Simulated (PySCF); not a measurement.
Gas-phase reaction: 5 CH3SiCl3 = 4 SiCl3 + (CH3)2Si + 3 CH3Cl

Method: PySCF energies plus ideal-gas RRHO corrections (1 bar). † marks an energy on the PBE0/def2-TZVP geometry and frequencies. Open shells (unrestricted): SiCl3 (multiplicity 2); the rest are closed-shell singlets. (CH3)2Si: computed as isolated molecules; such fragments, hydroxides, amides, oligomers or adducts are transient or little studied in the gas.

BLYP/def2-TZVP† gives ΔH°(298 K) = 1243 kJ.

Problem. What do PBE0/def2-QZVP†, PBE0/def2-SVP†, r2SCAN/def2-TZVP† give?

Solution. PBE0/def2-QZVP†: 1378 kJ; PBE0/def2-SVP†: 1411 kJ; r2SCAN/def2-TZVP†: 1406 kJ. For scale, ΔH°(298 K) is 1243 kJ at this level, 1480 kJ at ωB97M-V/def2-TZVP†, and runs from 1141 to 1508 kJ over the 19 levels computed.
